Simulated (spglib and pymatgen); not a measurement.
Consider the following.

```cif
data_Br4Mo2O4
_chemical_formula_sum 'Mo2 Br4 O4'
_space_group_name_H-M_alt 'P 1'
_space_group_IT_number 1
_cell_length_a 8.15235
_cell_length_b 8.15235
_cell_length_c 7.70337
_cell_angle_alpha 103.492
_cell_angle_beta 103.492
_cell_angle_gamma 27.882
loop_
_space_group_symop_operation_xyz
  'x, y, z'
loop_
_atom_site_label
_atom_site_type_symbol
_atom_site_fract_x
_atom_site_fract_y
_atom_site_fract_z
_atom_site_occupancy
Mo1 Mo 0.06474 0.93430 0.50180 1
Mo2 Mo 0.93430 0.06474 0.00180 1
Br1 Br 0.18270 0.12970 0.12337 1
Br2 Br 0.12970 0.18270 0.62337 1
Br3 Br 0.86885 0.81711 0.96868 1
Br4 Br 0.81711 0.86885 0.46868 1
O1 O 0.49899 0.50017 0.02234 1
O2 O 0.50017 0.49899 0.52234 1
O3 O 0.01050 0.98864 0.27840 1
O4 O 0.98864 0.01050 0.77840 1
```

Q: Determine the space group and list the independent atoms.

A: Monoclinic, point group m, Pearson symbol mS20; the primitive cell holds 10 atoms. Sites, in one of the equivalent choices of origin:

Space group Cc (No. 9); a = 15.824 Å, b = 3.928 Å, c = 7.703 Å, α = γ = 90.00°, β = 103.91°

```
atom  site  symmetry       x       y       z
----  ----  --------  ------  ------  ------
Mo      4a         1  0.4995  0.5652  0.0018
Br      4a         1  0.1562  0.0265  0.6234
Br      4a         1  0.3430  0.5259  0.4687
O       4a         1  0.4996  0.0006  0.0223
O       4a         1  0.4996  0.4891  0.2784
```

The structure is the DFT-relaxed one (GGA, GGA+U or r2SCAN) of Materials Project entry mp-1080460. Worked out with spglib and pymatgen to 0.01 Å.
